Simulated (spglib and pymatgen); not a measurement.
Space group R-3m, hexagonal axes (No. 166); a = b = 5.496 Å, c = 13.831 Å, α = β = 90.00°, γ = 120.00°

```csv
atom,site,symmetry,x,y,z
Tl,3a,-3m,0.0000,0.0000,0.0000
Tl,3b,-3m,0.0000,0.0000,0.5000
Ni,9e,.2/m,0.0000,0.5000,0.0000
S,6c,3m,0.0000,0.0000,0.2280
```

**Question.** List the spots of the zero-order Laue zone for the beam along [110].

**Answer.** one of each Friedel pair, out to 0.67 1/Å (kinematic intensities, thin crystal, no double diffraction; above 0.5 % of the strongest):

| hkl | g (1/Å) | d (Å) | I (%) |
|---|---|---|---|
| 003 | 0.217 | 4.610 | 23 |
| 1 -1 -1 | 0.222 | 4.501 | 2.5 |
| 1 -1 2 | 0.255 | 3.921 | 6.3 |
| 1 -1 -4 | 0.357 | 2.797 | 49 |
| 2 -2 1 | 0.426 | 2.345 | 19 |
| 006 | 0.434 | 2.305 | 66 |
| 2 -2 -2 | 0.444 | 2.250 | 54 |
| 2 -2 4 | 0.510 | 1.960 | 100 |
| 1 -1 -7 | 0.548 | 1.825 | 6.1 |
| 2 -2 -5 | 0.554 | 1.804 | 18 |
| 1 -1 8 | 0.615 | 1.625 | 15 |
| 3 -3 0 | 0.630 | 1.587 | 21 |
| 009 | 0.651 | 1.537 | 16 |
| 2 -2 7 | 0.658 | 1.520 | 2.8 |
| 3 -3 3 | 0.667 | 1.500 | 2.0 |
| 3 -3 -3 | 0.667 | 1.500 | 2.0 |

Structure: Materials Project mp-554212, relaxed with DFT. Analysis: spglib and pymatgen, 0.01 Å.
